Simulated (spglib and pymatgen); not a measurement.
Space group P-3m1 (No. 164); a = b = 4.1858 Å, c = 6.6737 Å, α = β = 90.00°, γ = 120.00°

| atom | site | symmetry | x | y | z |
|---|---|---|---|---|---|
| Gd | 1a | -3m. | 0.0000 | 0.0000 | 0.0000 |
| Al | 2d | 3m. | 0.6667 | 0.3333 | 0.3585 |
| Si | 2d | 3m. | 0.3333 | 0.6667 | 0.2631 |

In the conventional cell, repeated periodically, the Al atom at (0.6667, 0.3333, 0.3585) of the first cell is removed; no atom relaxes.

Question: Give the symmetry of the changed crystal and its independent sites.

Answer: Trigonal, point group 3m (order 6, from 12), Pearson symbol hP4. (No energy is implied.) Sites in one of the equivalent settings:

Space group P3m1 (No. 156); a = b = 4.1858 Å, c = 6.6737 Å, α = β = 90.00°, γ = 120.00°

```csv
atom,site,symmetry,x,y,z
Gd,1a,3m.,0.0000,0.0000,0.0000
Al,1b,3m.,0.3333,0.6667,0.6415
Si,1c,3m.,0.6667,0.3333,0.7369
Si,1b,3m.,0.3333,0.6667,0.2631
```

The structure is the DFT-relaxed one (GGA, GGA+U or r2SCAN) of Materials Project entry mp-8651. (spglib and pymatgen; tolerance 0.01 Å.)
